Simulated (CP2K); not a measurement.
The C K edge of 2-methylpyrimidine was computed by TDDFT (CP2K XAS_TDP, aug-cc-pVDZ, TDA) at these levels: PBE0, PBEh(45%) and PBEh(45%) + GW2X. The first three lines of C1 (bonded to C and 3 H) with a strength over 0.0015, energy in eV and strength:

```csv
run,first,second,third
1,283.90 (0.006),284.76 (0.020),284.77 (0.019)
2,277.39 (0.003),278.17 (0.004),278.26 (0.009)
3,290.28 (0.005),291.15 (0.019),291.16 (0.019)
```

Q: Which run is which?

Run 1: PBEh(45%) (45 % exact exchange). Run 2: PBE0 (25 % exact exchange). Run 3: PBEh(45%) + GW2X (45 % exact exchange). Self-interaction lifts the core level, so the uncorrected lines rise with the share of exact exchange. The GW2X run keeps the spacings of its parent: 0.87 eV between the first two lines in run 3, 0.86 eV in run 1. Its shift is +6.38 eV, since the Kohn–Sham level at this share of exchange lies that far above the quasiparticle level.

Measured cost of this study's runs, whether or not they are used above (CP2K, core-level spectrum, C5H6N2, 13 atoms, basis aug-cc-pVDZ), all on 2 threads of Arm Neoverse V1, shared host:

| level | runs | wall time |
| --- | --- | --- |
| PBEh(45%), all-electron | 2 | 50 s to 2.1 min each |
| PBE0, all-electron | 1 | 2 min |

[Banner, clock and machine lines of the logs are left out without a mark of their own.]

[Logs are printed without paths, hosts, clocks, repeated set-up lines and the standing remarks that a program may print on its own settings, such as how far it seeks lower states.]

[Hosts, paths, dates, database ids (printed as entryN), source tags and the programs' standing remarks are cut or masked in the printed files.]
